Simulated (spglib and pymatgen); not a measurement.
```cif
data_Al4B56Li4
_chemical_formula_sum 'Li4 Al4 B56'
_space_group_name_H-M_alt 'Imma'
_space_group_IT_number 74
_space_group_name_Hall '-I 2b 2'
_cell_length_a 5.84058
_cell_length_b 10.31349
_cell_length_c 8.11751
_cell_angle_alpha 90.000
_cell_angle_beta 90.000
_cell_angle_gamma 90.000
loop_
_atom_site_label
_atom_site_type_symbol
_atom_site_symmetry_multiplicity
_atom_site_Wyckoff_symbol
_atom_site_fract_x
_atom_site_fract_y
_atom_site_fract_z
_atom_site_occupancy
Li1 Li 4 e 0.00000 0.25000 0.64980 1
Al1 Al 4 c 0.25000 0.25000 0.25000 1
B1 B 16 j 0.15881 0.56238 0.16438 1
B2 B 8 h 0.00000 0.14995 0.38033 1
B3 B 16 j 0.24885 0.07989 0.04360 1
B4 B 8 h 0.00000 0.08554 0.16983 1
B5 B 8 h 0.00000 0.66655 0.03195 1
```

Problem. Decompose the zone-centre vibrations into irreducible representations and say which are IR or Raman active.

Solution. Point group mmm, 32 atoms in the primitive cell, 96 modes. Γ = 13Ag + 9B1g + 10B2g + 13B3g + 10Au + 15B1u + 14B2u + 12B3u. Acoustic: B1u + B2u + B3u. IR active: 14B1u + 13B2u + 11B3u. Raman active: 13Ag + 9B1g + 10B2g + 13B3g. Silent: 10Au. (Labels as in phonopy's character tables, standard setting.)

Structure: Materials Project mp-8204, relaxed with DFT. Worked out with spglib and pymatgen to 0.01 Å.
